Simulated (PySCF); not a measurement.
PySCF job for BeF, SMILES [Be+][F], charge +1, HF/pcSseg-2. Coordinates come from a PBE0-D3(BJ)/def2-TZVPD optimisation. The multiplicity is an assumed one; other spin states were not compared.

```python
import numpy as np
from pyscf import gto, scf, dft
from pyscf.prop.nmr import rhf as nmr

mol = gto.M(
    atom='''
    Be    0.00000000    0.00000000   -0.91231024
    F     0.00000000    0.00000000    0.40547122
    ''',
    basis='pcSseg-2',
    charge=1,
    spin=0,
    max_memory=1600,
    verbose=3,
)
mf = scf.RHF(mol)
mf.conv_tol = 1e-10
mf.max_cycle = 100
mf.kernel()
n = nmr.NMR(mf)
n.verbose = 2
n.max_cycle_cphf = 60
sigma = n.kernel()
print('atom   isotropic/ppm   span/ppm')
for i, s in enumerate(sigma):
    w = np.linalg.eigvalsh((s + s.T) / 2)
    print(f'{mol.atom_symbol(i):2s}{i + 1:3d} {w.mean():14.3f} {w[2] - w[0]:11.3f}')
```

It prints:

```
converged SCF energy = -113.833580550144
atom   isotropic/ppm   span/ppm
Be  1        111.296      56.528
F   2        324.758     234.012
```

Self-consistency was reached.
